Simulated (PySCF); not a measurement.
Gas-phase reaction: 4 CH3SiH2 ⇌ i-Si4H10 + C4H10 (isobutane)

Computed with PySCF and rigid-rotor harmonic-oscillator thermochemistry at 1 bar. † marks an energy on the PBE0/def2-TZVP geometry and frequencies; other levels use their own. MP2 and CCSD(T) freeze the core. 6-31G* has spherical d functions here. Open shells (unrestricted): CH3SiH2 (multiplicity 2); the rest are closed-shell singlets. B3LYP is the form with VWN-RPA correlation. CH3SiH2: computed as isolated molecules; such fragments, hydroxides, amides, oligomers or adducts are transient or little studied in the gas. MP2 isn't extrapolated to the basis-set limit. CCSD(T) isn't extrapolated to the basis-set limit.

| level | ΔH°(298 K), kJ |
|---|---|
| B3LYP/6-31G* | ? |
| B3LYP/def2-TZVP† | ? |
| BLYP/def2-TZVP† | -477 |
| CCSD(T)/def2-SVP† | ? |
| HF/6-31G* | -399 |
| HF/def2-TZVP† | -369 |
| MP2/def2-TZVPP† | -544 |
| PBE/def2-SVP | -548 |
| PBE/def2-TZVP† | ? |
| r2SCAN/def2-TZVP† | -504 |
| ωB97M-V/def2-TZVP† | -563 |

What belongs in the gaps?


- B3LYP/6-31G*, ΔH°(298 K), kJ: -527
- B3LYP/def2-TZVP†, ΔH°(298 K), kJ: -498
- CCSD(T)/def2-SVP†, ΔH°(298 K), kJ: -558
- PBE/def2-TZVP†, ΔH°(298 K), kJ: -521
